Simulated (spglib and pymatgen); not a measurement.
Tb₂(GePt₃)₃ in C2/c

Space group C2/c (No. 15); a = 13.4275 Å, b = 7.7910 Å, c = 10.0787 Å, α = γ = 90.00°, β = 116.77°

```csv
atom,site,symmetry,x,y,z
Tb,8f,1,0.1691,0.4146,0.2512
Ge,8f,1,0.0898,0.2721,0.4973
Ge,4c,-1,0.2500,0.2500,0.0000
Pt,4e,2,0.0000,0.1343,0.2500
Pt,8f,1,0.4402,0.0835,0.0759
Pt,8f,1,0.2224,0.0811,0.4214
Pt,8f,1,0.3945,0.3078,0.2583
Pt,8f,1,0.1124,0.0890,0.0774
```

Problem. How many optical modes are there at Γ, of which symmetry, and which show in IR and Raman spectra?

Solution. Point group 2/m, 28 atoms in the primitive cell, 84 modes. Γ = 19Ag + 20Bg + 22Au + 23Bu. Acoustic: Au + 2Bu. IR active: 21Au + 21Bu. Raman active: 19Ag + 20Bg. Silent: none. (Labels as in phonopy's character tables, standard setting.)

The structure is the DFT-relaxed one (GGA, GGA+U or r2SCAN) of Materials Project entry mp-568456. (spglib and pymatgen; tolerance 0.01 Å.)
